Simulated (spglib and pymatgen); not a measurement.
The cell below is in an arbitrary setting: basis, origin, orientation and order of atoms are not standard.

```yaml
crystal:
  lattice:
    - [5.29113, -8.55605, 3.12910]
    - [-2.49635, 11.02503, -1.10385]
    - [5.71777, -16.03902, 11.66284]
  atoms:
    - { symbol: Bi, position: [0.35305, 0.65738, 0.55816] }
    - { symbol: Bi, position: [0.85305, 0.15738, 0.05816] }
    - { symbol: Bi, position: [0.64333, 0.15738, 0.84844] }
    - { symbol: Bi, position: [0.14333, 0.65738, 0.34844] }
    - { symbol: Se, position: [0.97052, 0.65738, 0.17564] }
    - { symbol: Se, position: [0.24741, 0.15738, 0.45253] }
    - { symbol: Se, position: [0.47052, 0.15738, 0.67564] }
    - { symbol: Se, position: [0.74741, 0.65738, 0.95253] }
    - { symbol: Te, position: [0.53488, 0.65738, 0.74000] }
    - { symbol: Te, position: [0.03488, 0.15738, 0.24000] }
```

**Question.** Find the space group, the conventional cell and the occupied Wyckoff positions.

**Answer.** Trigonal, point group 3m, Pearson symbol hR5; the primitive cell holds 5 atoms. Sites, in one of the equivalent choices of origin:

Space group R3m, hexagonal axes (No. 160); a = 4.244 Å, b = 4.244 Å, c = 30.739 Å, α = 90.00°, β = 90.00°, γ = 120.00°

```json
[
 {"atom": "Bi", "site": "3a", "symmetry": "3m", "x": "0.0000", "y": "0.0000", "z": "0.6065"},
 {"atom": "Bi", "site": "3a", "symmetry": "3m", "x": "0.0000", "y": "0.0000", "z": "0.3968"},
 {"atom": "Te", "site": "3a", "symmetry": "3m", "x": "0.0000", "y": "0.0000", "z": "0.2150"},
 {"atom": "Se", "site": "3a", "symmetry": "3m", "x": "0.0000", "y": "0.0000", "z": "0.0024"},
 {"atom": "Se", "site": "3a", "symmetry": "3m", "x": "0.0000", "y": "0.0000", "z": "0.7793"}
]
```

Coordinates from mp-1227356 of the Materials Project (computed, not measured). (spglib and pymatgen; tolerance 0.01 Å.)
